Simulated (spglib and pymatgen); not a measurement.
Data:

```yaml
crystal:
  lattice:
    - [2.53971, 1.46630, 4.72884]
    - [-2.53971, 1.46630, 4.72884]
    - [0.00000, -2.93260, 4.72884]
  atoms:
    - { symbol: Ni, position: [0.00000, 0.00000, 0.00000] }
    - { symbol: Pb, position: [0.50000, 0.50000, 0.50000] }
    - { symbol: F, position: [0.23889, 0.91088, 0.60672] }
    - { symbol: F, position: [0.76111, 0.08912, 0.39328] }
    - { symbol: F, position: [0.91088, 0.60672, 0.23889] }
    - { symbol: F, position: [0.08912, 0.39328, 0.76111] }
    - { symbol: F, position: [0.60672, 0.23889, 0.91088] }
    - { symbol: F, position: [0.39328, 0.76111, 0.08912] }
```

**Question.** Find the space group, the conventional cell and the occupied Wyckoff positions.

**Answer.** Trigonal, point group -3, Pearson symbol hR8; the primitive cell holds 8 atoms. Sites, in one of the equivalent choices of origin:

Space group R-3, hexagonal axes (No. 148); a = b = 5.079 Å, c = 14.187 Å, α = β = 90.00°, γ = 120.00°

```json
[
 {"atom": "Ni", "site": "3a", "symmetry": "-3.", "x": "0.0000", "y": "0.0000", "z": "0.0000"},
 {"atom": "Pb", "site": "3b", "symmetry": "-3.", "x": "0.0000", "y": "0.0000", "z": "0.5000"},
 {"atom": "F", "site": "18f", "symmetry": "1", "x": "0.3546", "y": "0.0133", "z": "0.2522"}
]
```

Coordinates from mp-20854 of the Materials Project (computed, not measured). Worked out with spglib and pymatgen to 0.01 Å.
